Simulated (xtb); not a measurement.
H₂Al, doublet, geometry from GFN2-xTB (such geometries of metal compounds can be far from the true shape) (the spin is typed, not shown lowest); GFN1-xTB (xtb).

Input for xtb:
```
$ xtb mol.xyz --gfn 1 --uhf 1 --grad --json

# file mol.xyz
3

Al     0.09151166     0.02167577     0.06206642
H     -0.32072277    -1.44610830    -0.35174611
H     -0.86892878     1.16432324    -0.45511737
```

Task: Write the output that xtb gives for this input, abridged.

Result: 
```
   ID    Z sym.   atoms
    1   13 Al     1
    2    1 H      2, 3

           -------------------------------------------------
          |                Calculation Setup                |
           -------------------------------------------------

           -------------------------------------------------
          |                 G F N 1 - x T B                 |
           -------------------------------------------------

          ...................................................
          :                      SETUP                      :
          :.................................................:
          :  # basis functions                  14          :
          :  # atomic orbitals                  13          :
          :  # shells                            7          :
          :  # electrons                         5          :
          :  # halogen bonds                     0          :
          :  max. iterations                   250          :
          :  Hamiltonian                  GFN1-xTB          :
          :  restarted?                      false          :
          :  GBSA solvation                  false          :
          :  PC potential                    false          :
          :  electronic temp.          300.0000000     K    :
          :  accuracy                    1.0000000          :
          :  -> integral cutoff          0.2500000E+02      :
          :  -> integral neglect         0.1000000E-07      :
          :  -> SCF convergence          0.1000000E-05 Eh   :
          :  -> wf. convergence          0.2000000E-04 e    :
          :  Broyden damping             0.4000000          :
          :  net charge                          0          :
          :  unpaired electrons                  1          :
          ...................................................

 iter      E             dE          RMSdq      gap      omega  full diag
   1     -2.2750123 -0.227501E+01  0.329E+00    5.59       0.0  T
   2     -2.2808845 -0.587217E-02  0.141E+00    5.37       1.0  T
   3     -2.2817129 -0.828441E-03  0.299E-01    5.20       1.0  T
   4     -2.2817157 -0.275199E-05  0.177E-01    5.26       1.0  T
   5     -2.2817574 -0.416630E-04  0.237E-03    5.23      24.4  T
   6     -2.2817574 -0.580701E-08  0.144E-03    5.23      40.2  T
   7     -2.2817574 -0.245907E-08  0.237E-05    5.23    2437.6  T
   8     -2.2817574 -0.677236E-12  0.252E-07    5.23  100000.0  T

[...]
         :: total energy              -2.274539768757 Eh    ::
[...]
      -------------------------------------------------------------
         1        2.0000           -0.5165336             -14.0556
         2        2.0000           -0.4406500             -11.9907
         3        1.0000           -0.3303582              -8.9895 (HOMO)
         4                         -0.1381723              -3.7599 (LUMO)
         5                         -0.0915590              -2.4914
         6                         -0.0870305              -2.3682
         7                         -0.0756406              -2.0583
         8                         -0.0756406              -2.0583
         9                         -0.0756406              -2.0583
        10                         -0.0411547              -1.1199
        11                         -0.0299410              -0.8147
        12                          0.4743697              12.9083
        13                          0.9698272              26.3903
      -------------------------------------------------------------
                  HL-Gap            0.1921859 Eh            5.2296 eV
             Fermi-level           -0.3098847 Eh           -8.4324 eV

  Mulliken/CM5 charges         n(s)   n(p)   n(d)
     1Al    0.31360  0.16466   1.609  0.961  0.116
     2H    -0.15680 -0.08233   1.157  0.000  0.000
     3H    -0.15680 -0.08233   1.157  0.000  0.000

Wiberg/Mayer (AO) data.
largest (>0.10) Wiberg bond orders for each atom

 ---------------------------------------------------------------------------
     #   Z sym  total        # sym  WBO       # sym  WBO       # sym  WBO
 ---------------------------------------------------------------------------
     1  13 Al   1.752 --     2 H    0.876     3 H    0.876
     2   1 H    0.951 --     1 Al   0.876
     3   1 H    0.951 --     1 Al   0.876
 ---------------------------------------------------------------------------

Topologies differ in total number of bonds
Writing topology from bond orders to xtbtopo.mol

 dipole moment from electron density (au)
     X       Y       Z
   0.5840   0.1383   0.3961  total (Debye):    1.828

           -------------------------------------------------
          | TOTAL ENERGY               -2.274539768757 Eh   |
          | GRADIENT NORM               0.043865437552 Eh/α |
          | HOMO-LUMO GAP               5.229643682702 eV   |
           -------------------------------------------------

normal termination of xtb
```
